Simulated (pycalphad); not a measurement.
An equivalent pycalphad script:

```python
from pycalphad import Database, equilibrium, calculate, variables as v
import numpy as np
db = Database('COST507.tdb')
comps = ['AL', 'ZN', 'CU', 'VA']
phases = ['ALCU_DELTA', 'ALCU_EPSILON', 'ALCU_ETA', 'ALCU_PRIME', 'ALCU_THETA', 'ALCU_ZETA', 'BCC_B2', 'CUZN_GAMMA', 'FCC_A1', 'GAMMA_D83', 'GAMMA_H', 'HCP_A3', 'HCP_ZN', 'LIQUID']
eq = equilibrium(db, comps, phases, {v.X('ZN'): 0.0072, v.X('CU'): 0.0114, v.T: np.arange(1100, 349, -25), v.P: 101325, v.N: 1}, output=['HM', 'SM'])
```

CALPHAD calculation (pycalphad, COST 507 light-alloy database (1999)), 1 atm. The database dates from 1999; later assessments differ in places, in temperatures and in the compounds included. The system is extrapolated from its subsystems; higher-order compounds may be missing. Phase fractions are per mole of atoms. Diffusion is slow at the low end, where real alloys seldom reach equilibrium.

Results at three of the temperatures:

```
T = 750.00 K, P = 101325 Pa, N = 1 mol of atoms
G = -28320 J/mol, H = 12228 J/mol, S = 54.06 J/(mol K)  (SER reference)
chemical potentials (J/mol): Al -27581, Zn -56578, Cu -74102
phase             fraction      x(Al)      x(Zn)      x(Cu)
FCC_A1              1.0000     0.9814     0.0072     0.0114
```

```
T = 600.00 K, P = 101325 Pa, N = 1 mol of atoms
G = -20713 J/mol, H = 7603 J/mol, S = 47.19 J/(mol K)  (SER reference)
chemical potentials (J/mol): Al -20040, Zn -40396, Cu -66164
phase             fraction      x(Al)      x(Zn)      x(Cu)
FCC_A1              0.9741     0.9897     0.0074     0.0029
ALCU_THETA          0.0259     0.6694       none     0.3306
```

```
T = 500.00 K, P = 101325 Pa, N = 1 mol of atoms
G = -16246 J/mol, H = 4777 J/mol, S = 42.05 J/(mol K)  (SER reference)
chemical potentials (J/mol): Al -15612, Zn -30265, Cu -61969
phase             fraction      x(Al)      x(Zn)      x(Cu)
FCC_A1              0.9678     0.9918     0.0074   0.000718
ALCU_THETA          0.0322     0.6674       none     0.3326
```

Changes of the phase set, refined by bisection:

| T (°C) | phases above | phases below |
|---|---|---|
| 650.5 | liquid | fcc + liquid |
| 589.7 | fcc + liquid | fcc |
| 458.3 | fcc | ALCU_THETA + fcc |

Database names, with the compositions (at.%) that they take in these runs: ALCU_THETA: Al 67 Cu 32. FCC_A1 is fcc. An entry "none" or "no" means that the model of the phase leaves that element out.
